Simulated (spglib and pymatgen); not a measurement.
## Yb$_{3}$(Ga$_{2}$Ge$_{3}$)$_{2}$ structure problem

This cell was written in a non-standard basis with a shifted origin.

```
CELL_PARAMETERS angstrom
     -3.07780     9.16915     6.51712
     -4.05952    13.12223   -19.57757
     -4.12159     6.55005    -9.36245
ATOMIC_POSITIONS crystal
  Ga 0.65933 0.05396 0.27387
  Ga 0.03393 0.32406 0.52467
  Ga 0.89233 0.55916 0.80787
  Ga 0.18803 0.29716 0.21647
  Ga 0.50693 0.10296 0.57867
  Ga 0.51773 0.28906 0.55707
  Ga 0.36363 0.31596 0.86527
  Ga 0.04473 0.51016 0.50307
  Ge 0.81083 0.28966 0.97087
  Ge 0.01283 0.19576 0.56687
  Ge 0.38093 0.88796 0.83067
  Ge 0.80303 0.10856 0.98647
  Ge 0.14093 0.06696 0.31067
  Ge 0.17073 0.72516 0.25107
  Ge 0.74083 0.32346 0.11087
  Ge 0.13573 0.95736 0.32107
  Ge 0.74863 0.50456 0.09527
  Ge 0.41073 0.54616 0.77107
  Ge 0.41593 0.65576 0.76067
  Ge 0.53883 0.41736 0.51487
  Yb 0.88223 0.76856 0.82807
  Yb 0.60963 0.61686 0.37327
  Yb 0.66943 0.84456 0.25367
  Yb 0.22903 0.93596 0.13447
  Yb 0.32263 0.67716 0.94727
  Yb 0.94203 0.99626 0.70847
```

Problem. What is the symmetry of this crystal? Give space group, standard cell and sites.

Solution. Monoclinic, point group 2/m, Pearson symbol mS52; the primitive cell holds 26 atoms. Sites, in one of the equivalent choices of origin:

Space group C2/m (No. 12); a = 23.9156 Å, b = 4.2697 Å, c = 10.8530 Å, α = γ = 90.00°, β = 91.15°

```json
[
 {"atom": "Yb", "site": "4i", "symmetry": "m", "x": "0.1444", "y": "0.5000", "z": "0.1064"},
 {"atom": "Yb", "site": "4i", "symmetry": "m", "x": "0.1762", "y": "0.0000", "z": "0.5468"},
 {"atom": "Yb", "site": "4i", "symmetry": "m", "x": "0.4765", "y": "0.0000", "z": "0.1662"},
 {"atom": "Ga", "site": "4i", "symmetry": "m", "x": "0.4216", "y": "0.0000", "z": "0.4122"},
 {"atom": "Ga", "site": "4i", "symmetry": "m", "x": "0.2406", "y": "0.0000", "z": "0.2581"},
 {"atom": "Ga", "site": "4i", "symmetry": "m", "x": "0.0653", "y": "0.0000", "z": "0.2689"},
 {"atom": "Ga", "site": "4i", "symmetry": "m", "x": "0.3639", "y": "0.5000", "z": "0.1165"},
 {"atom": "Ge", "site": "4i", "symmetry": "m", "x": "0.2909", "y": "0.0000", "z": "0.6401"},
 {"atom": "Ge", "site": "4i", "symmetry": "m", "x": "0.0237", "y": "0.0000", "z": "0.6051"},
 {"atom": "Ge", "site": "4i", "symmetry": "m", "x": "0.3478", "y": "0.0000", "z": "0.2370"},
 {"atom": "Ge", "site": "4i", "symmetry": "m", "x": "0.2252", "y": "0.0000", "z": "0.0272"},
 {"atom": "Ge", "site": "4i", "symmetry": "m", "x": "0.0519", "y": "0.0000", "z": "0.0350"},
 {"atom": "Ge", "site": "4i", "symmetry": "m", "x": "0.1047", "y": "0.5000", "z": "0.3651"}
]
```

Structure: Materials Project mp-568634, relaxed with DFT. (spglib and pymatgen; tolerance 0.01 Å.)
